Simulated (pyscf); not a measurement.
Single points on ωB97X-D3(BJ)/def2-SVP structures (PySCF, gas phase). MP2 and CC: frozen core, UHF for open shells. ΔMP2 is the change of the MP2 total energy from the triple- to the quadruple-zeta basis.

Problem. List the bond dissociation enthalpies at 298 K of `[OH][SiH2][Cl]` from CCSD(T)/def2-TZVPP + ΔMP2(QZVPP), from the weakest bond up.

Solution. H–Si to HO–SiH•–Cl + H•: 4.05 eV; Cl–Si to HO–SiH₂• + Cl•: 4.96 eV; H–O to •O–SiH₂–Cl + H•: 5.23 eV; O–Si to OH• + •H₂Si–Cl: 5.55 eV. Ring and multiple bonds, and those that leave no two simple radicals, are not listed. •O–SiH₂–Cl lies 1.13 eV over its isomer HO–SiH•–Cl, and others may lie lower still (electronic energy, ωB97M-D3(BJ)). Other isomers of HO–SiH₂•, HO–SiH•–Cl were not searched in full and may lie lower. The CCSD(T) − MP2 part came from the unnamed code, without density fitting, on the same reference. Left out: the spin-orbit lowering of Cl, OH.
